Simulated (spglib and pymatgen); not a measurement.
## NdZnPO structure problem

The cell below is in an arbitrary setting: basis, origin, orientation and order of atoms are not standard.

```
NdZnPO
1.0
    2.00114     3.46608     0.00000
    0.00000    -2.31072    10.40763
    2.00114    -3.46608     0.00000
Nd O P Zn
2 2 2 2
Direct
  0.12440   0.40404   0.67495
  0.36178   0.11618   0.43757
  0.43802   0.34491   0.36132
  0.04815   0.17531   0.75119
  0.62891   0.91758   0.17043
  0.85726   0.60264   0.94208
  0.54697   0.67176   0.25237
  0.93920   0.84846   0.86014
```

**Question.** Find the space group, the conventional cell and the occupied Wyckoff positions.

**Answer.** Trigonal, point group -3m, Pearson symbol hR8; the primitive cell holds 8 atoms. Sites, in one of the equivalent choices of origin:

Space group R-3m, hexagonal axes (No. 166); a = 4.0023 Å, b = 4.0023 Å, c = 31.2229 Å, α = 90.00°, β = 90.00°, γ = 120.00°

| atom | site | symmetry | x | y | z |
|---|---|---|---|---|---|
| Nd | 6c | 3m | 0.0000 | 0.0000 | 0.3813 |
| Zn | 6c | 3m | 0.0000 | 0.0000 | 0.1961 |
| P | 6c | 3m | 0.0000 | 0.0000 | 0.1142 |
| O | 6c | 3m | 0.0000 | 0.0000 | 0.3051 |

Structure: Materials Project mp-9518, relaxed with DFT. Worked out with spglib and pymatgen to 0.01 Å.
